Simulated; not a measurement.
# Converging the field response of a CsCaF3 (001), CaF2 faces film, part 3 of 3

Which settings does the induced dipole of a CsCaF3 (001), CaF2 faces film need, and which can be cut?

Plane-wave DFT, PBE, built-in PAW (the session's first sound run).

So far, equivalent conductor thickness p/(ε₀AE) (Å): step 2 (run, setting first choice, PBE) 6.68; step 16 (single point, box 27 Å (run 7), PBE) 6.68; step 17 (single point, box 27 Å (run 8), PBE) 6.67; step 18 (single point, box 27 Å (run 9), PBE) 6.68; step 19 (LDA) 6.73.

### 20. Run, box 27 Å (run 6)

This step: plane-wave DFT, r2SCAN, built-in PAW.

input.yaml

```yaml
crystal:
  lattice:
    - [4.52, 0.0, 0.0]
    - [0.0, 4.52, 0.0]
    - [0.0, 0.0, 27.04]
  atoms:
    - { symbol: Ca, position: [0.5, 0.5, 0.3328402367] }
    - { symbol: F, position: [0.0, 0.5, 0.3328402367] }
    - { symbol: F, position: [0.5, 0.0, 0.3328402367] }
    - { symbol: Cs, position: [0.0, 0.0, 0.4164201183] }
    - { symbol: F, position: [0.5, 0.5, 0.4164201183] }
    - { symbol: Ca, position: [0.5, 0.5, 0.5] }
    - { symbol: F, position: [0.0, 0.5, 0.5] }
    - { symbol: F, position: [0.5, 0.0, 0.5] }
    - { symbol: Cs, position: [0.0, 0.0, 0.5835798817] }
    - { symbol: F, position: [0.5, 0.5, 0.5835798817] }
    - { symbol: Ca, position: [0.5, 0.5, 0.6671597633] }
    - { symbol: F, position: [0.0, 0.5, 0.6671597633] }
    - { symbol: F, position: [0.5, 0.0, 0.6671597633] }
kpoints:
  mp_grid: { grid: [6, 6, 1] }
hamiltonian:
  xc: r2scan
scf:
  occupations: { method: fixed }
  convergence: { dr2_threshold: 1.0e-10 }
efield:
  axis: 3
  dipole_correction: true
  ramp_position: 0.97
  ramp_width: 0.06
  amplitude: 0.1
output:
  write_potential: true
  write_density: true
  volumetric_format: npy
```

Command:

```sh
$ dft run input.yaml --threads 4 --pin off --max-ram 6144MiB --backend cpu --events-out ev --progress --plain --runs-dir out
```

Numbers of over 12 decimals in the logs are rounded to 6 here.

What it wrote:

```text
[...]
Crystal: 13 atoms, lattice volume = 552.438 Å³
Basis set: ecut = 500 eV, 14039 PW (Γ), exchange–correlation on 144×144×800 points (64 copies of the dense FFT grid, shifted against one another)
Bands: 65, of which v1, the nominal top of the filled ones, is band 52 counted from 1 (51 counted from 0)
Symmetry: 8 space group operations
k-points: 10 of 36
[...]
k-point 0: bands = [... 48 lower, -3.4817, -3.4237, -3.1890, -3.1890, 2.9904, 3.7675, 3.8201, 4.9547, ... 9 higher]
  k-point 1: bands = [... 48 lower, -3.4457, -3.4209, -3.2725, -3.2405, 3.1933, 3.9700, 4.0351, 5.1830, ... 9 higher]
  k-point 2: bands = [... 48 lower, -3.4253, -3.4184, -3.3639, -3.3006, 3.7734, 4.5517, 4.6159, 5.6817, ... 9 higher]
  k-point 9: bands = [... 48 lower, -3.3837, -3.3837, -3.3344, -2.9374, 5.4439, 5.9782, 6.0487, 6.0487, ... 9 higher]
[key lines of the parts left out:]
SCF converged after 11 iterations
Free energy (F): -23340.239799 eV
Fermi energy:    -2.937364 eV
Dipole field:    D = 0.023833 V/Å  (p = 0.072760 e·Å, saw-weighted, corrected)
```

It took 14 s on 4 threads of Intel Xeon 6975P-C (Granite Rapids), shared host; peak memory 2.2 GiB; 53 s of CPU time.

The dipole corresponds to a conductor 6.444 Å thick, -3.47 % from the first choice, at 2.1 times its CPU time.

### 21. Single point, box 27 Å (run 10)

This step: plane-wave DFT, PBE, norm-conserving.

Edit input.yaml of step 20 so:

```diff
@@ -22,3 +22,4 @@
 hamiltonian:
-  xc: r2scan
+  xc: pbe
+  pseudopotentials: { kind: nc }
 scf:
```

What it wrote:

```text
[...]
Crystal: 13 atoms, lattice volume = 552.438 Å³
Basis set: ecut = 1320 eV, 60241 PW (Γ)
Bands: 65, of which v1, the nominal top of the filled ones, is band 52 counted from 1 (51 counted from 0)
Symmetry: 8 space group operations
k-points: 10 of 36
[...]
k-point 0: bands = [... 48 lower, -3.0219, -2.9473, -2.7150, -2.7150, 2.6745, 3.3918, 3.7475, 4.7276, ... 9 higher]
  k-point 1: bands = [... 48 lower, -2.9830, -2.9460, -2.7984, -2.7683, 2.8749, 3.5974, 3.9570, 5.0417, ... 9 higher]
  k-point 2: bands = [... 48 lower, -2.9570, -2.9464, -2.8950, -2.8281, 3.4320, 4.1451, 4.5518, 5.3093, ... 9 higher]
  k-point 9: bands = [... 48 lower, -2.9102, -2.9102, -2.8365, -2.4554, 4.9311, 5.4620, 5.6875, 5.6875, ... 9 higher]
[key lines of the parts left out:]
SCF converged after 13 iterations
Free energy (F): -9923.483794 eV
Fermi energy:    -2.455393 eV
Dipole field:    D = 0.024680 V/Å  (p = 0.075348 e·Å, saw-weighted, corrected)
```

Elapsed: 47 s, on 4 threads; peak memory 4.8 GiB.

The dipole corresponds to a conductor 6.674 Å thick, -0.04 % from the first choice, at 7.2 times its CPU time.

### 22. Run, box 27 Å (run 7)

This step: plane-wave DFT, PBE, JTH PAW.

Edit input.yaml of step 21 so:

```diff
@@ -23,3 +23,3 @@
   xc: pbe
-  pseudopotentials: { kind: nc }
+  pseudopotentials: { kind: paw, source: jth }
 scf:
```

What it wrote:

```text
[...]
k-point 0: bands = [... 48 lower, -3.0339, -2.9575, -2.7280, -2.7280, 2.6627, 3.3811, 3.7279, 4.7121, ... 9 higher]
  k-point 1: bands = [... 48 lower, -2.9953, -2.9565, -2.8120, -2.7812, 2.8632, 3.5869, 3.9373, 5.0256, ... 9 higher]
  k-point 2: bands = [... 48 lower, -2.9691, -2.9585, -2.9076, -2.8418, 3.4209, 4.1352, 4.5325, 5.3030, ... 9 higher]
  k-point 9: bands = [... 48 lower, -2.9207, -2.9207, -2.8509, -2.4688, 4.9232, 5.4548, 5.6849, 5.6849, ... 9 higher]
[key lines of the parts left out:]
SCF converged after 14 iterations
Free energy (F): -23252.980744 eV
Fermi energy:    -2.468781 eV
Dipole field:    D = 0.024643 V/Å  (p = 0.075235 e·Å, saw-weighted, corrected)
```

Run time: 49 s. Hardware: 4 threads; peak memory 4.6 GiB.

The dipole corresponds to a conductor 6.664 Å thick, -0.19 % from the first choice, at 7.5 times its CPU time.

### 23. Comparing the runs

Times are for 4 threads of Intel Xeon 6975P-C (Granite Rapids), shared host. Results by setting:

```tsv
no.	setting	equivalent conductor thickness p/(ε₀AE) (Å)	time	memory (GiB)
1	first choice	6.676	6.7 s	1.2
2	cutoff 250 eV	6.638	3.1 s	0.76
3	cutoff 330 eV	6.669	4.8 s	0.95
4	cutoff 600 eV	6.677	12 s	1.9
5	mesh 1x1	7.139	0.93 s	0.56
6	mesh 2x2	6.689	1.7 s	0.91
7	mesh 3x3	6.676	2.5 s	0.86
8	mesh 12x12	6.676	20 s	1.7
9	vacuum 10 Å	6.675	5 s	0.96
10	vacuum 14 Å	6.677	5.7 s	1.1
11	vacuum 26 Å	6.676	9.4 s	1.5
12	field 0.005 V/Å	6.676	6.7 s	1.2
13	field 0.03 V/Å	6.676	6.6 s	1.2
14	field 0.3 V/Å	6.679	7.2 s	1.2
15	SCF threshold 1e-04 eV	6.675	6.4 s	1.2
16	SCF threshold 1e-06 eV	6.675	6.3 s	1.2
17	SCF threshold 1e-08 eV	6.676	6.6 s	1.2
18	LDA, built-in PAW (420 eV)	6.731	6.8 s	1.2
19	r2SCAN, built-in PAW (500 eV)	6.444	14 s	2.2
20	PBE, norm-conserving (1320 eV)	6.674	47 s	4.8
21	PBE, JTH PAW (1500 eV)	6.664	49 s	4.6
```

### 24. Results

```json
{"equivalent conductor thickness, first choice": "6.676 Å", "equivalent conductor thickness, cutoff 600 eV": "6.677 Å", "equivalent conductor thickness, mesh 1x1": "7.139 Å", "equivalent conductor thickness, vacuum 26 Å": "6.676 Å", "equivalent conductor thickness, LDA, built-in PAW (420 eV)": "6.731 Å", "equivalent conductor thickness, r2SCAN, built-in PAW (500 eV)": "6.444 Å"}
```

What this shows: The first choice gives 6.68 Å. Numerical settings off by more than 1 % against it: mesh 1x1 (+6.9 %). The cheapest single change that stays within 0.5 % is mesh 2x2, at 23 % of the CPU time. Functionals and files move it by +0.8 % (LDA, built-in PAW (420 eV)), -3.5 % (r2SCAN, built-in PAW (500 eV)), under 0.1 % (PBE, norm-conserving (1320 eV)) and -0.2 % (PBE, JTH PAW (1500 eV)). The film is symmetric and its atoms are held, so the dipole is the electronic response to the field alone. Times of a few seconds on a shared host rank the settings only roughly. In 2 runs of the series (cutoff 250 eV and vacuum 10 Å) the program warns that electrons reach the sawtooth's ramp, which makes dipole and work function less sure.

[Logs are printed without paths, hosts, clocks, repeated set-up lines and the standing remarks that a program may print on its own settings, such as how far it seeks lower states.]

[Hosts, paths, dates, database ids (printed as entryN), source tags and the programs' standing remarks are cut or masked in the printed files.]

[Maps of the electrostatic potential energy from the program leave out the sawtooth potential of an applied field or a dipole correction, so their vacuum need not be flat; planar profiles and work functions include it.]
